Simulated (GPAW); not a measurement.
**A short convergence ladder for LiH (I4mm, 2 atoms in the cell)**

```
CELL_PARAMETERS angstrom
      0.00000     2.05020     2.05020
      2.05020     0.00000     2.05020
      2.05020     2.05020     0.00000
ATOMIC_POSITIONS crystal
  Li 0.01219 0.01219 0.98781
  H  0.50000 0.50000 0.50000
```

Base method: PBE, GPAW PAW datasets PBE (gpaw-data 1.0.1) (plane waves; GPAW).

Base settings: mode = pw; ecut = 850 eV; xc = PBE; kpts = 5 5 5; mesh shift (steps) = 0 0 0; occupations.name = fermi-dirac; occupations.width = 0.05 eV; nbands = -4; convergence.bands = -2; symmetry.symmorphic = false.

**The relaxed cell against the cutoff**

On LiH (Fm-3m, 2 atoms in the cell): atoms on their sites.

In this ladder: convergence.density = 1e-05 e/electron; optimizer = LBFGS; fmax = 0.02 eV/Å.

The mesh stays at the base's, so the ladder's end is converged at best in this setting alone.

Only quantities that move along the ladder and can be compared are tabulated.

```csv
ecut,relaxed volume (Å³/atom),relaxation steps
425 eV,7.993,2
510 eV,8.090,2
595 eV,8.129,2
720 eV,8.142,2
850 eV,8.148,2
1020 eV,8.150,2
1275 eV,8.150,2
1700 eV,8.150,2
```

Coarsest ecut that holds the relaxed volume within 0.016 Å³/atom of the last step, with all finer ones: 720 eV; the step before is off by 0.021 Å³/atom.

At the lowest cutoff the cell relaxes to a volume 1.9 % smaller than at the highest.

On the base run: the starting cell has typed, rounded lattice constants, without a prior relaxation at this level. Its lattice was rescaled by up to half a per cent. One atom was moved a little off its site on purpose.
